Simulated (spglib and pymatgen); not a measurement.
TaMnNbO₆ in P2₁2₁2

Space group P2₁2₁2 (No. 18); a = 5.1404 Å, b = 14.6128 Å, c = 5.8666 Å, α = β = γ = 90.00°

```tsv
atom	site	symmetry	x	y	z
Ta	4c	1	0.5142	0.3369	0.0730
Mn	2a	..2	0.0000	0.0000	0.4222
Mn	2b	..2	0.5000	0.0000	0.0717
Nb	4c	1	0.0134	0.3383	0.4297
O	4c	1	0.3440	0.2562	0.3769
O	4c	1	0.1621	0.7447	0.1179
O	4c	1	0.6541	0.0812	0.3669
O	4c	1	0.1534	0.0822	0.1328
O	4c	1	0.1902	0.0995	0.6520
O	4c	1	0.1931	0.4007	0.1498
```

Task: Do the factor-group analysis of the Γ-point phonons.

Result: Point group 222, 36 atoms in the primitive cell, 108 modes. Γ = 26A + 26B1 + 28B2 + 28B3. Acoustic: B1 + B2 + B3. IR active: 25B1 + 27B2 + 27B3. Raman active: 26A + 25B1 + 27B2 + 27B3. Silent: none. (Labels as in phonopy's character tables, standard setting.)

Structure: Materials Project mp-1217948, relaxed with DFT. Worked out with spglib and pymatgen to 0.01 Å.
